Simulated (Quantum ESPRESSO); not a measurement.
## Worked example: self-consistent single point of Pb (Fm-3m, 1 atom in the cell) in Quantum ESPRESSO

Method of the run: PBE, PseudoDojo standard norm-conserving (PBE) pseudopotentials (plane waves; Quantum ESPRESSO).

Input as run:

```fortran
&CONTROL
   calculation = 'scf'
   prefix = 'pb'
   outdir = './out'
   pseudo_dir = './'
   tprnfor = .true.
   tstress = .true.
/
&SYSTEM
   ibrav = 0
   nat = 1
   ntyp = 1
   ecutwfc = 65
   occupations = 'smearing'
   smearing = 'gauss'
   degauss = 0.0073499
/
&ELECTRONS
   conv_thr = 1.0d-10
   mixing_beta = 0.3
/
ATOMIC_SPECIES
Pb   207.2000  Pb.upf
ATOMIC_POSITIONS {crystal}
Pb    0.00000000    0.00000000    0.00000000
K_POINTS {automatic}
8 8 8  0 0 0
CELL_PARAMETERS {angstrom}
   0.00000000     2.46757500     2.46757500
   2.46757500     0.00000000     2.46757500
   2.46757500     2.46757500     0.00000000
```

Log, with long lists cut:

```
     Message from routine setup:
     using ibrav=0 with symmetry is DISCOURAGED, use correct ibrav instead
     G-vector sticks info
     --------------------
     sticks:   dense  smooth     PW     G-vecs:    dense   smooth      PW
     Sum         769     769    241                14331    14331    2421

     bravais-lattice index     =            0
     lattice parameter (alat)  =       6.5945  a.u.
     unit-cell volume          =     202.7859 (a.u.)^3
     number of atoms/cell      =            1
     number of atomic types    =            1
     number of electrons       =        14.00
     number of Kohn-Sham states=           11
     kinetic-energy cutoff     =      65.0000  Ry
     charge density cutoff     =     260.0000  Ry
     scf convergence threshold =      1.0E-10
     mixing beta               =       0.3000
     number of iterations used =            8  plain     mixing
     Exchange-correlation= PBE
                           (   1   4   3   4   0   0   0)

     crystal axes: (cart. coord. in units of alat)
               a(1) = (   0.000000   0.707107   0.707107 )
               a(2) = (   0.707107   0.000000   0.707107 )
               a(3) = (   0.707107   0.707107   0.000000 )

     reciprocal axes: (cart. coord. in units 2 pi/alat)
               b(1) = ( -0.707107  0.707107  0.707107 )
               b(2) = (  0.707107 -0.707107  0.707107 )
               b(3) = (  0.707107  0.707107 -0.707107 )

     ./Pb.upf
     Pseudo is Norm-conserving + core correction, Zval = 14.0
     Using radial grid of 1692 points,  8 beta functions with:

     atomic species   valence    mass     pseudopotential
     Pb               14.00   207.20000     Pb( 1.00)

     48 Sym. Ops., with inversion, found

   Cartesian axes

     site n.     atom                  positions (alat units)
         1        Pb     tau(   1) = (   0.0000000   0.0000000   0.0000000  )

     number of k points=    29  Gaussian smearing, width (Ry)=  0.0073
                       cart. coord. in units 2pi/alat
        k(    1) = (   0.0000000   0.0000000   0.0000000), wk =   0.0039062
        k(    2) = (   0.0883883   0.0883883  -0.0883883), wk =   0.0312500
        k(    3) = (   0.1767767   0.1767767  -0.1767767), wk =   0.0312500
   [... 26 lines left out ...]

     Dense  grid:    14331 G-vectors     FFT dimensions: (  36,  36,  36)

     Initial potential from superposition of free atoms

     starting charge      13.9979, renormalised to      14.0000

     Self-consistent Calculation

     iteration #  1     ecut=    65.00 Ry     beta= 0.30
     Davidson diagonalization with overlap
     ethr =  1.00E-02,  avg # of iterations =  4.2

     Threshold (ethr) on eigenvalues was too large:
     Diagonalizing with lowered threshold

     Davidson diagonalization with overlap
     ethr =  1.61E-05,  avg # of iterations =  6.2

     total energy              =    -139.77008331 Ry
     estimated scf accuracy    <       0.00232997 Ry

     iteration #  2     ecut=    65.00 Ry     beta= 0.30
     Davidson diagonalization with overlap
     ethr =  1.66E-05,  avg # of iterations =  1.1

     total energy              =    -139.76988860 Ry
     estimated scf accuracy    <       0.00066812 Ry

     iteration #  3     ecut=    65.00 Ry     beta= 0.30
     Davidson diagonalization with overlap
     ethr =  4.77E-06,  avg # of iterations =  3.8

     total energy              =    -139.77001607 Ry
     estimated scf accuracy    <       0.00004543 Ry

   [... 4 blocks of this kind left out ...]

     iteration #  8     ecut=    65.00 Ry     beta= 0.30
     Davidson diagonalization with overlap
     ethr =  1.10E-11,  avg # of iterations =  2.6

     total energy              =    -139.77001987 Ry
     estimated scf accuracy    <          1.1E-09 Ry

     iteration #  9     ecut=    65.00 Ry     beta= 0.30
     Davidson diagonalization with overlap
     ethr =  7.75E-12,  avg # of iterations =  2.0

     End of self-consistent calculation

          k = 0.0000 0.0000 0.0000 (  1807 PWs)   bands (ev):

    -5.5246  -5.5246  -5.5246  -5.3817  -5.3817  -0.2488  19.0397  19.0397
    19.0397  21.3368  23.0161

          k = 0.0884 0.0884-0.0884 (  1808 PWs)   bands (ev):

    -5.5256  -5.5043  -5.5043  -5.3812  -5.3812   0.0548  16.2247  18.6902
    18.6902  20.9075  24.7375

   [... 27 blocks of this kind left out ...]

     the Fermi energy is    11.5297 ev

!    total energy              =    -139.77001987 Ry
     estimated scf accuracy    <          3.8E-11 Ry
     smearing contrib. (-TS)   =      -0.00007818 Ry
     internal energy E=F+TS    =    -139.76994169 Ry

     The total energy is F=E-TS. E is the sum of the following terms:
     one-electron contribution =     -29.31712191 Ry
     hartree contribution      =      24.94744808 Ry
     xc contribution           =     -39.04330062 Ry
     ewald contribution        =     -96.35696724 Ry

     convergence has been achieved in   9 iterations

     Forces acting on atoms (cartesian axes, Ry/au):

     atom    1 type  1   force =     0.00000000    0.00000000    0.00000000

     Total force =     0.000000     Total SCF correction =     0.000000

          total   stress  (Ry/bohr**3)                   (kbar)     P=       29.74
   0.00020216   0.00000000  -0.00000000           29.74        0.00       -0.00
   0.00000000   0.00020216  -0.00000000            0.00       29.74       -0.00
   0.00000000  -0.00000000   0.00020216            0.00       -0.00       29.74

   JOB DONE.
```

The run converged in 9 iterations.

The starting cell has typed, rounded lattice constants, without a prior relaxation at this level. Its lattice was rescaled by up to half a per cent.
